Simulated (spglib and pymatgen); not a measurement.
Lu3Fe2Si3 in Cmcm

```cif
data_Fe8Lu12Si12
_chemical_formula_sum 'Lu12 Fe8 Si12'
_space_group_name_H-M_alt 'Cmcm'
_space_group_IT_number 63
_space_group_name_Hall '-C 2c 2'
_cell_length_a 4.06681
_cell_length_b 10.21815
_cell_length_c 13.43950
_cell_angle_alpha 90.000
_cell_angle_beta 90.000
_cell_angle_gamma 90.000
loop_
_space_group_symop_operation_xyz
  'x, y, z'
  '-x, -y, -z'
  '-x, -y, z+1/2'
  'x, y, -z+1/2'
  'x, -y, -z'
  '-x, y, z'
  '-x, y, -z+1/2'
  'x, -y, z+1/2'
  'x+1/2, y+1/2, z'
  '-x+1/2, -y+1/2, -z'
  '-x+1/2, -y+1/2, z+1/2'
  'x+1/2, y+1/2, -z+1/2'
  'x+1/2, -y+1/2, -z'
  '-x+1/2, y+1/2, z'
  '-x+1/2, y+1/2, -z+1/2'
  'x+1/2, -y+1/2, z+1/2'
loop_
_atom_site_label
_atom_site_type_symbol
_atom_site_symmetry_multiplicity
_atom_site_Wyckoff_symbol
_atom_site_fract_x
_atom_site_fract_y
_atom_site_fract_z
_atom_site_occupancy
Lu1 Lu 4 c 0.00000 0.63308 0.25000 1
Lu2 Lu 8 f 0.00000 0.08200 0.61274 1
Fe1 Fe 8 f 0.00000 0.21362 0.08245 1
Si1 Si 4 c 0.00000 0.32858 0.25000 1
Si2 Si 8 f 0.00000 0.61613 0.03897 1
```

Problem. Do the factor-group analysis of the Γ-point phonons.

Solution. Point group mmm, 16 atoms in the primitive cell, 48 modes. Γ = 8Ag + 5B1g + 3B2g + 8B3g + 3Au + 8B1u + 8B2u + 5B3u. Acoustic: B1u + B2u + B3u. IR active: 7B1u + 7B2u + 4B3u. Raman active: 8Ag + 5B1g + 3B2g + 8B3g. Silent: 3Au. (Labels as in phonopy's character tables, standard setting.)

Coordinates from mp-1210813 of the Materials Project (computed, not measured). Analysis: spglib and pymatgen, 0.01 Å.
